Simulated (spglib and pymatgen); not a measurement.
## RbPH$_{2}$O$_{4}$ in P2₁/c

Space group P2₁/c (No. 14); a = 8.3610 Å, b = 6.5338 Å, c = 9.4238 Å, α = γ = 90.00°, β = 112.56°

```json
[
 {"atom": "Rb", "site": "4e", "symmetry": "1", "x": "0.7428", "y": "0.2370", "z": "0.2208"},
 {"atom": "H", "site": "4e", "symmetry": "1", "x": "0.0614", "y": "0.4226", "z": "0.4624"},
 {"atom": "H", "site": "4e", "symmetry": "1", "x": "0.3843", "y": "0.2836", "z": "0.3397"},
 {"atom": "P", "site": "4e", "symmetry": "1", "x": "0.2680", "y": "0.2911", "z": "0.0137"},
 {"atom": "O", "site": "4e", "symmetry": "1", "x": "0.4192", "y": "0.2526", "z": "0.4548"},
 {"atom": "O", "site": "4e", "symmetry": "1", "x": "0.1235", "y": "0.0818", "z": "0.4045"},
 {"atom": "O", "site": "4e", "symmetry": "1", "x": "0.3589", "y": "0.3577", "z": "0.1795"},
 {"atom": "O", "site": "4e", "symmetry": "1", "x": "0.1860", "y": "0.0580", "z": "0.0143"}
]
```

Task: Do the factor-group analysis of the Γ-point phonons.

Result: Point group 2/m, 32 atoms in the primitive cell, 96 modes. Γ = 24Ag + 24Bg + 24Au + 24Bu. Acoustic: Au + 2Bu. IR active: 23Au + 22Bu. Raman active: 24Ag + 24Bg. Silent: none. (Labels as in phonopy's character tables, standard setting.)

Task: Can this crystal be polar, piezoelectric or chiral, and how many independent tensor components has it?

Result: 
* **Point group**: 2/m
* **Centre of inversion**: yes
* **Chiral (Sohncke) group**: no
* **Spontaneous polarisation**: forbidden
* **Dielectric tensor**: 4 independent; non-zero ε11, ε22, ε33, ε13
* **Piezoelectric tensor**: all zero
* **Elastic tensor**: 13 independent; non-zero C11, C12, C13, C15, C22, C23, C25, C33, C35, C44, C46, C55, C66

(Cartesian frame: b along y, a along x; Voigt indices.)

Structure: Materials Project mp-722348, relaxed with DFT. Analysis: spglib and pymatgen, 0.01 Å.
